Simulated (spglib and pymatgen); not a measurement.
```
CELL_PARAMETERS angstrom
     -4.86593     4.86593     2.87194
      4.86593    -4.86593     2.87194
      4.86593     4.86593    -2.87194
ATOMIC_POSITIONS crystal
  Li 0.22155 0.43710 0.05637
  Li 0.91518 0.47155 0.28445
  Li 0.38073 0.16518 0.94363
  Li 0.18710 0.63073 0.71555
  Li 0.52845 0.81290 0.44363
  Li 0.83482 0.77845 0.21555
  Li 0.36927 0.08482 0.55637
  Li 0.56290 0.61927 0.78445
  Ge 0.65820 0.96356 0.09086
  Ge 0.31734 0.90820 0.19464
  Ge 0.87270 0.56734 0.90914
  Ge 0.71356 0.12270 0.80536
  Ge 0.09180 0.28644 0.40914
  Ge 0.43266 0.34180 0.30536
  Ge 0.87730 0.68266 0.59086
  Ge 0.03644 0.12730 0.69464
```

Q: Give the reciprocal lattice vectors (with 2π) and the volume of the Brillouin zone.

A: rows in 1/Å:
```
0.0000  0.6456  1.0939
0.6456  0.0000  1.0939
0.6456  0.6456  0.0000
```

Zone volume 0.9120 Å⁻³.

Q: How many irreducible k-points remain of a Γ-centred 10×10×10 mesh, with time reversal?

A: 144 of 1000.

The structure is the DFT-relaxed one (GGA, GGA+U or r2SCAN) of Materials Project entry mp-9918. Worked out with spglib and pymatgen to 0.01 Å.
